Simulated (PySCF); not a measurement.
C₂H₄BF₃, SMILES FC(F)(BC)F, PBE0/def2-SVP optimised geometry.

```
10

B     -0.11    -0.74     0.00
C     -0.95     0.63     0.00
F     -0.22     1.74    -0.20
F     -1.56     0.78     1.19
F     -1.90     0.62    -0.95
H     -0.77    -1.74     0.08
C      1.44    -0.74     0.00
H      1.90     0.18    -0.40
H      1.89    -1.63    -0.44
H      1.69    -0.78     1.08
```

Density from PBE0/def2-TZVP (PySCF) at that geometry.

Minimum of the electron density along straight lines between bonded atoms, close to the bond critical point (lines longer than 1.1 times the sum of covalent radii, or with two minima, are not listed):

```tsv
bond	length / Å	ρ at the minimum / e bohr⁻³	∇²ρ there / e bohr⁻⁵	position (fraction from the first atom)
B1–C2	1.606	0.183	-0.22	0.32
C2–F3	1.341	0.281	-0.37	0.34
C2–F4	1.346	0.277	-0.36	0.34
C2–F5	1.343	0.279	-0.37	0.34
B1–H6	1.207	0.185	-0.42	0.44
B1–C7	1.543	0.197	-0.31	0.33
C7–H8	1.099	0.270	-0.90	0.64
C7–H9	1.099	0.268	-0.89	0.64
C7–H10	1.112	0.253	-0.79	0.64
```
